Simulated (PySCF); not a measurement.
Gas-phase reaction: 4 AlO + 5 H2O ⇌ 3 Al(OH)3 + AlH

Computed with PySCF (xtb for GFN2) and rigid-rotor harmonic-oscillator thermochemistry at 1 bar. † marks an energy on the PBE0/def2-TZVP geometry and frequencies; other levels use their own. Open shells (unrestricted): AlO (multiplicity 2); the rest are closed-shell singlets. GFN2 has no spin-polarisation term. Al(OH)3: computed as isolated molecules; such fragments, hydroxides, amides, oligomers or adducts are transient or little studied in the gas.

PBE0/def2-SVP† gives ΔH°(298 K) = -1820 kJ.

### Question
What do LDA/def2-TZVP†, GFN2-xTB, PBE0/def2-TZVP give?

### Answer
LDA/def2-TZVP†: -1815 kJ; GFN2-xTB: -1770 kJ; PBE0/def2-TZVP: -1768 kJ. For scale, ΔH°(298 K) is -1820 kJ at this level, -1843 kJ at ωB97M-V/def2-TZVP†, and runs from -1891 to -1579 kJ over the 14 levels computed.
